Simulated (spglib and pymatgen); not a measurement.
**Fe₃NiP₂ structure problem**

```yaml
crystal:
  lattice:
    - [3.52445, 0.00000, 0.00000]
    - [0.00000, 6.43406, 0.00000]
    - [0.00000, 0.00000, 5.77663]
  atoms:
    - { symbol: Fe, position: [0.00000, 0.58654, 0.97320] }
    - { symbol: Fe, position: [0.00000, 0.41346, 0.47320] }
    - { symbol: Fe, position: [0.50000, 0.31687, 0.14646] }
    - { symbol: Fe, position: [0.50000, 0.68313, 0.64646] }
    - { symbol: Fe, position: [0.00000, 0.18317, 0.85305] }
    - { symbol: Fe, position: [0.00000, 0.81683, 0.35305] }
    - { symbol: Ni, position: [0.50000, 0.91662, 0.02747] }
    - { symbol: Ni, position: [0.50000, 0.08338, 0.52747] }
    - { symbol: P, position: [0.50000, 0.63123, 0.26836] }
    - { symbol: P, position: [0.50000, 0.36877, 0.76836] }
    - { symbol: P, position: [0.00000, 0.86903, 0.73146] }
    - { symbol: P, position: [0.00000, 0.13097, 0.23146] }
```

Question: Reduce this cell to its standard setting and name the space group.

Answer: Orthorhombic, point group mm2, Pearson symbol oP12; the primitive cell holds 12 atoms. Sites, in one of the equivalent choices of origin:

Space group Pmc2₁ (No. 26); a = 3.524 Å, b = 6.434 Å, c = 5.777 Å, α = β = γ = 90.00°

```
atom  site  symmetry       x       y       z
----  ----  --------  ------  ------  ------
Fe      2a       m..  0.0000  0.4135  0.4732
Fe      2b       m..  0.5000  0.3169  0.1465
Fe      2a       m..  0.0000  0.1832  0.8530
Ni      2b       m..  0.5000  0.0834  0.5275
P       2b       m..  0.5000  0.6312  0.2684
P       2a       m..  0.0000  0.1310  0.2315
```

The structure is the DFT-relaxed one (GGA, GGA+U or r2SCAN) of Materials Project entry mp-1224799. By spglib and pymatgen, symprec 0.01 Å.
